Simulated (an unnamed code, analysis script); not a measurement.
# CaMn2P2: E(q) by the generalised Bloch theorem, part 2 of 2

Spirals are solved in the crystal's own cell at each q. What do they say of the order in CaMn2P2?

unnamed code; PBE, PAW set soft_2.

So far. Step 6 (q = (0, 0, 0)): The largest moment is 2.37 μB, against 2.37 μB in the collinear run. Step 7 (q = (0, 0, 0.25)): The energy of the cell lies 9.69 meV above that at q = 0, and the largest moment is 2.34 μB against 2.37 μB.

In doubt: warnings of the run leave room for a lower electronic state (step 8), so energies may not be the lowest and differences between runs may mislead.

## 8. q = (0, 0, 0.5)

Level of this step: unnamed-code DFT, spin spiral by the generalised Bloch theorem, no spin-orbit coupling; PBE, PAW default (unnamed code).

input.yaml

```yaml
crystal:
  lattice:
    - [3.7945547274, 0.0, 0.0]
    - [-1.8972773637, 3.28618079, 0.0]
    - [0.0, 0.0, 6.781744]
  atoms:
    - { symbol: Ca, position: [0.0, 0.0, 0.0] }
    - { symbol: Mn, position: [0.33333333, 0.66666667, 0.61665], spin: 2.37, spin_axis: [1.0, 0.0, 0.0] }
    - { symbol: Mn, position: [0.66666667, 0.33333333, 0.38335], spin: 2.37, spin_axis: [-1.0, 0.0, 0.0] }
    - { symbol: P, position: [0.66666667, 0.33333333, 0.718005] }
    - { symbol: P, position: [0.33333333, 0.66666667, 0.281995] }
kpoints:
  mp_grid: { grid: [12, 12, 8] }
hamiltonian:
  xc: pbe
scf:
  occupations: { method: fermi_dirac, width: 0.05 }
  max_iter: 120
  convergence: { dr2_threshold: 1.0e-08 }
basis:
  ecutwfc: 420.0
magnetization:
  noncollinear: true
  spin_spiral: { q: [0.0, 0.0, 0.5] }
checkpoint:
  read: start
```

Launch:

```sh
$ dft run input.yaml --threads 1 --pin off --max-ram 2048MiB --backend cpu --events-out ev --progress --plain --runs-dir out
```

Numbers of over 12 decimals in the logs are rounded to 6 here.

The log of the run:

```text
[...]
Crystal: 5 atoms, lattice volume = 84.566 Å³
Basis set: ecut = 420 eV, 1643 PW (Γ)
Bands: 60, of which v1, the nominal top of the filled ones, is band 50 counted from 1 (49 counted from 0)
Symmetry: 6 space group operations
k-points: 131 of 1152
[...]
site 2: m = (-2.2180, -0.0319, +0.0000) μB, |m| = 2.2182 μB  (R = 0.94 Å)
  site 3: m = (-0.0366, -0.0019, +0.0000) μB, |m| = 0.0367 μB  (R = 0.94 Å)
  site 4: m = (+0.0366, -0.0019, +0.0000) μB, |m| = 0.0367 μB  (R = 0.94 Å)
Free energy (F): -11129.378959 eV
[...]
Internal energy: -11129.348519 eV  (E = F + TS)
E sigma→0 (E₀):  -11129.363739 eV
Entropy (-TS):   -0.030440 eV (-6.088 meV/atom)
Fermi energy:    11.104665 eV
[...]
[key lines of the parts left out:]
SCF converged after 22 iterations
Magnetization: |M| = 0.0883 μB,  M = (-0.0000, -0.0883, +0.0000) μB
```

Wall time 9.8 min (1 thread of Arm Neoverse V1, shared host); peak memory 1.2 GiB.

The energy of the cell lies 23.7 meV above that at q = 0, and the largest moment is 2.22 μB against 2.37 μB.

## 9. q = (0.333, 0, 0)

Changes to input.yaml since step 8:

```diff
@@ -23,3 +23,3 @@
   noncollinear: true
-  spin_spiral: { q: [0.0, 0.0, 0.5] }
+  spin_spiral: { q: [0.33333333, 0.0, 0.0] }
 checkpoint:
```

Launch:

```sh
$ dft run input.yaml --threads 2 --pin off --max-ram 4096MiB --backend cpu --events-out ev --progress --plain --runs-dir out
```

The log of the run:

```text
[...]
Crystal: 5 atoms, lattice volume = 84.566 Å³
Basis set: ecut = 420 eV, 1643 PW (Γ)
Bands: 60, of which v1, the nominal top of the filled ones, is band 50 counted from 1 (49 counted from 0)
Symmetry: 2 space group operations
k-points: 320 of 1152
[...]
site 2: m = (-2.3214, -0.1730, +0.0000) μB, |m| = 2.3278 μB  (R = 0.94 Å)
  site 3: m = (-0.0001, +0.0065, +0.0000) μB, |m| = 0.0065 μB  (R = 0.94 Å)
  site 4: m = (+0.0001, +0.0065, +0.0000) μB, |m| = 0.0065 μB  (R = 0.94 Å)
Free energy (F): -11129.409159 eV
[...]
Internal energy: -11129.384988 eV  (E = F + TS)
E sigma→0 (E₀):  -11129.397073 eV
Entropy (-TS):   -0.024171 eV (-4.834 meV/atom)
Fermi energy:    11.172334 eV
[...]
[key lines of the parts left out:]
SCF converged after 17 iterations
Magnetization: |M| = 0.4079 μB,  M = (+0.0000, -0.4079, +0.0000) μB
```

It took 9.6 min on 2 threads; peak memory 2.3 GiB; 19 min of CPU time.

The energy of the cell lies 6.52 meV below that at q = 0, and the largest moment is 2.33 μB against 2.37 μB.

## 10. q = (0.5, 0.167, 0)

Changes to input.yaml since step 9:

```diff
@@ -23,3 +23,3 @@
   noncollinear: true
-  spin_spiral: { q: [0.33333333, 0.0, 0.0] }
+  spin_spiral: { q: [0.5, 0.16666667, 0.0] }
 checkpoint:
```

The log of the run:

```text
[...]
Crystal: 5 atoms, lattice volume = 84.566 Å³
Basis set: ecut = 420 eV, 1643 PW (Γ)
Bands: 60, of which v1, the nominal top of the filled ones, is band 50 counted from 1 (49 counted from 0)
Symmetry: 1 space group operations
k-points: 580 of 1152
[...]
site 2: m = (-1.9952, -0.6051, +0.0000) μB, |m| = 2.0849 μB  (R = 0.94 Å)
  site 3: m = (+0.0329, +0.0237, +0.0000) μB, |m| = 0.0405 μB  (R = 0.94 Å)
  site 4: m = (-0.0329, +0.0237, +0.0000) μB, |m| = 0.0405 μB  (R = 0.94 Å)
Free energy (F): -11129.361527 eV
[...]
Internal energy: -11129.333947 eV  (E = F + TS)
E sigma→0 (E₀):  -11129.347737 eV
Entropy (-TS):   -0.027581 eV (-5.516 meV/atom)
Fermi energy:    11.117792 eV
[...]
[key lines of the parts left out:]
SCF converged after 22 iterations
Magnetization: |M| = 1.2084 μB,  M = (-0.0001, -1.2084, +0.0000) μB
```

It took 27 min on 2 threads; peak memory 3.6 GiB; 54 min of CPU time.

The energy of the cell lies 41.1 meV above that at q = 0, and the largest moment is 2.08 μB against 2.37 μB.

4 more runs differ from these in the same keys alone and are tabled below.

## 11. Side runs that gave no result

| changed | outcome |
| --- | --- |
| none (memory cap of the command) | refused or stopped by the program |
| hamiltonian.xc | cut off at the time limit |

## 12. E(q)

```
q (reciprocal lattice)  path length (1/Å)  E(q) − E(0) (meV a magnetic atom)  |m| Mn no. 2 (μB)  |m| Mn no. 3 (μB)
             (0, 0, 0)              0.000                               0.00               2.37               2.37
         (0.167, 0, 0)              0.319                              -3.69               2.37               2.37
         (0.333, 0, 0)              0.637                              -3.26               2.33               2.33
           (0.5, 0, 0)              0.956                              13.70               2.18               2.18
       (0.5, 0.167, 0)              1.275                              20.55               2.08               2.08
     (0.333, 0.333, 0)              1.593                              25.62               2.08               2.08
     (0.167, 0.167, 0)              2.145                              -6.67               2.35               2.35
             (0, 0, 0)              2.697                               0.00               2.37               2.37
          (0, 0, 0.25)              2.929                               4.85               2.34               2.34
           (0, 0, 0.5)              3.160                              11.84               2.22               2.22
```

## 13. Results

```yaml
lowest_point_of_the_path: q = (0.167, 0.167, 0), -6.67 meV a magnetic atom from q = 0
highest_point: 25.6 meV a magnetic atom
```

The state at q = (0.167, 0.167, 0) lies 6.67 meV a magnetic atom below the antiferromagnetic start, so that start is not the lowest state. The moments change by at most 13 % from their size at q = 0, a modest change. At some q the unlocked sublattices turned against each other, and such points are left out of a fit. No spin model is given, since this treatment keeps to cells with one magnetic atom. States with other phases between the sublattices can lie lower than any point of this path. The 9 spiral runs took 1.9 h of wall time, added up. Energies are free energies at a smearing of 0.05 eV, and with partly filled levels differences shift, at times strongly, as the smearing goes to zero.

[Logs and program files are shortened in this print: banners, set-up blocks, solver, clock and traceback lines can be left out without a mark of their own.]

[Logs are printed without paths, hosts, clocks, repeated set-up lines and the standing remarks that a program may print on its own settings, such as how far it seeks lower states.]

[Hosts, paths, dates, database ids (printed as entryN), source tags and the programs' standing remarks are cut or masked in the printed files.]
